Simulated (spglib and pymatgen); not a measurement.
## CeNiSnH: a form to analyse

Space group Pnma (No. 62); a = 7.227 Å, b = 4.373 Å, c = 8.304 Å, α = β = γ = 90.00°

| atom | site | symmetry | x | y | z |
|---|---|---|---|---|---|
| Ce | 4c | .m. | 0.0105 | 0.7500 | 0.3081 |
| Ni | 4c | .m. | 0.2163 | 0.2500 | 0.1025 |
| Sn | 4c | .m. | 0.3313 | 0.2500 | 0.4273 |
| H | 4c | .m. | 0.4418 | 0.2500 | 0.0807 |

Compute the powder pattern for Cu Kα radiation (λ = 1.54184 Å).

Simulated powder pattern, Cu Kα, λ = 1.54184 Å (kinematic, ideal powder, no thermal factors, no anomalous dispersion; the 30 strongest lines at most, above 1 %, up to 2θ = 90°):

| 2θ (°) | d (Å) | I/Imax (%) | hkl |
|---|---|---|---|
| 26.12 | 3.411 | 7.9 | (111) |
| 32.13 | 2.786 | 14 | (210) |
| 32.21 | 2.779 | 71 | (112) |
| 32.86 | 2.726 | 37 | (202) |
| 33.94 | 2.641 | 100 | (211) |
| 34.70 | 2.585 | 22 | (103) |
| 38.49 | 2.339 | 58 | (013) |
| 38.93 | 2.314 | 33 | (301) |
| 41.08 | 2.197 | 5.8 | (203) |
| 41.29 | 2.187 | 42 | (020) |
| 50.21 | 1.817 | 5.4 | (303) |
| 50.26 | 1.815 | 4.9 | (114) |
| 53.74 | 1.706 | 18 | (222) |
| 55.01 | 1.669 | 11 | (123) |
| 55.46 | 1.657 | 4.8 | (402) |
| 56.19 | 1.637 | 9.6 | (411) |
| 56.89 | 1.619 | 10 | (105) |
| 58.04 | 1.589 | 20 | (321) |
| 62.79 | 1.480 | 33 | (314) |
| 66.96 | 1.398 | 4.5 | (323) |
| 69.41 | 1.354 | 5.7 | (511) |
| 69.58 | 1.351 | 7.5 | (132) |
| 70.59 | 1.334 | 11 | (231) |
| 71.44 | 1.320 | 4.5 | (422) |
| 72.54 | 1.303 | 11 | (512) |
| 72.68 | 1.301 | 10.0 | (125) |
| 72.87 | 1.298 | 4.7 | (116) |
| 73.24 | 1.292 | 4.6 | (206) |
| 73.41 | 1.290 | 8.1 | (033) |
| 87.72 | 1.113 | 5.9 | (226) |

The structure is the DFT-relaxed one (GGA, GGA+U or r2SCAN) of Materials Project entry mp-643790. Analysis: spglib and pymatgen, 0.01 Å.
